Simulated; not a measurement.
This concerns the energy of one form of Al(HO)3 over another. The value is E(A) − E(B), in meV per atom.

A: Al(HO)3 (P2₁/c), 28 atoms in the cell; this is a cell whose start was taken from, or built on, an entry of a structure database, and that this text hasn't matched to a measured one, k-point mesh 7×7×4 on the run's own vectors.
```xyz
28
Lattice="-4.7515 0.0000 0.1046 1.0964 0.0000 -4.9526 0.0000 -8.6745 0.0000" Properties=species:S:1:pos:R:3 pbc="T T T"
Al    -0.0932    -5.7746    -0.2352
Al    -3.5618    -2.8998    -4.6128
Al    -4.1101    -1.4374    -2.1365
Al     0.4550    -7.2371    -2.7115
H     -1.0309    -5.3504    -3.7844
H     -2.6241    -3.3241    -1.0636
H     -2.0759    -1.0131    -3.5399
H     -1.5792    -7.6614    -1.3081
H     -3.6130    -8.2936    -0.5582
H     -0.0420    -0.3809    -4.2899
H     -0.5902    -3.9564    -1.8136
H     -3.0648    -4.7181    -3.0344
H     -2.0634    -7.0800    -3.7991
H     -1.5916    -1.5945    -1.0489
H     -1.0434    -2.7427    -3.5252
H     -2.6116    -5.9318    -1.3228
O     -0.6501    -1.4563    -0.8225
O     -3.0049    -7.2182    -4.0255
O     -3.5532    -5.7935    -1.5492
O     -0.1019    -2.8809    -3.2988
O     -0.8752    -4.1665    -0.8941
O     -2.7798    -4.5079    -3.9539
O     -3.3281    -8.5038    -1.4776
O     -0.3270    -0.1707    -3.3704
O     -2.7256    -1.7262    -3.3700
O     -0.9294    -6.9483    -1.4780
O     -0.3812    -6.0634    -3.9543
O     -3.2739    -2.6110    -0.8937
```

B: Al(HO)3 (P2₁/c), 56 atoms in the cell; this is a cell whose start was taken from, or built on, an entry of a structure database, and that this text hasn't matched to a measured one, k-point mesh 5×7×4 on the run's own vectors.
```
CELL_PARAMETERS angstrom
      8.66818     0.00000    -0.16311
      0.00000     5.05843     0.00000
     -8.08123     0.00000     9.72333
ATOMIC_POSITIONS crystal
  Al 0.83095 0.46388 0.99831
  Al 0.16905 0.96388 0.50169
  Al 0.16905 0.53612 0.00169
  Al 0.83095 0.03612 0.49831
  Al 0.66265 0.97214 0.99800
  Al 0.33735 0.47214 0.50200
  Al 0.33735 0.02786 0.00200
  Al 0.66265 0.52786 0.49800
  O  0.70542 0.77847 0.88629
  O  0.29458 0.27847 0.61371
  O  0.29458 0.22153 0.11371
  O  0.70542 0.72153 0.38629
  O  0.22253 0.35164 0.89388
  O  0.77747 0.85164 0.60612
  O  0.77747 0.64836 0.10612
  O  0.22253 0.14836 0.39388
  O  0.38989 0.86198 0.89376
  O  0.61011 0.36198 0.60624
  O  0.61011 0.13802 0.10624
  O  0.38989 0.63802 0.39376
  O  0.90853 0.36542 0.89073
  O  0.09147 0.86542 0.60927
  O  0.09147 0.63458 0.10927
  O  0.90853 0.13458 0.39073
  O  0.59061 0.27955 0.89298
  O  0.40939 0.77955 0.60702
  O  0.40939 0.72045 0.10702
  O  0.59061 0.22045 0.39298
  O  0.06636 0.86071 0.89493
  O  0.93364 0.36071 0.60507
  O  0.93364 0.13929 0.10507
  O  0.06636 0.63929 0.39493
  H  0.79790 0.85942 0.87694
  H  0.20210 0.35942 0.62306
  H  0.20210 0.14058 0.12306
  H  0.79790 0.64058 0.37694
  H  0.32139 0.45444 0.89705
  H  0.67861 0.95444 0.60295
  H  0.67861 0.54556 0.10295
  H  0.32139 0.04556 0.39705
  H  0.29027 0.88581 0.79138
  H  0.70973 0.38581 0.70862
  H  0.70973 0.11419 0.20862
  H  0.29027 0.61419 0.29138
  H  0.93753 0.17936 0.88715
  H  0.06247 0.67936 0.61285
  H  0.06247 0.82064 0.11285
  H  0.93753 0.32064 0.38715
  H  0.49387 0.27473 0.78969
  H  0.50613 0.77473 0.71031
  H  0.50613 0.72527 0.21031
  H  0.49387 0.22527 0.28969
  H  0.97789 0.84472 0.79183
  H  0.02211 0.34472 0.70817
  H  0.02211 0.15528 0.20817
  H  0.97789 0.65528 0.29183
```

Plane-wave PAW calculations with the program, its default PAW set, cutoff 420 eV. The structures are at rest with PBE+D3(BJ); other levels are single points on them. HSE06 runs on coarser k-point meshes, mended by the PBE difference between the two meshes. Neutral cells; Fermi-Dirac smearing of at most 0.05 eV in the solids, energies taken to zero width. The lattices are those relaxed with PBE+D3(BJ), so at other levels the solids can be strained, which adds to the spread. Larger cells are relaxed from a start prepared with the learned potential CHGNet, on a coarser mesh till forces fall under 0.03 eV/Å, which some starts already meet. A dispersion term (D3(BJ), or D4 for r2SCAN) was computed beside these levels and is taken off wherever the name lacks it. Nuclei at rest; no vibrational terms. Cells are local rest points, mostly with their start's symmetry.

Q: Predict the value from PBE+D3(BJ).

A: 8 meV/atom for A less B, so Al(HO)3 (P2₁/c) (B) lies lower.

Q: How does the value move with the functional?

A: 
```
Functional  value (meV/atom)  less PBE+D3(BJ)
----------  ----------------  ---------------
PBE                       12                4
HSE06                     10                2
```

The levels shown span only 4 meV/atom, too little to tell them apart.
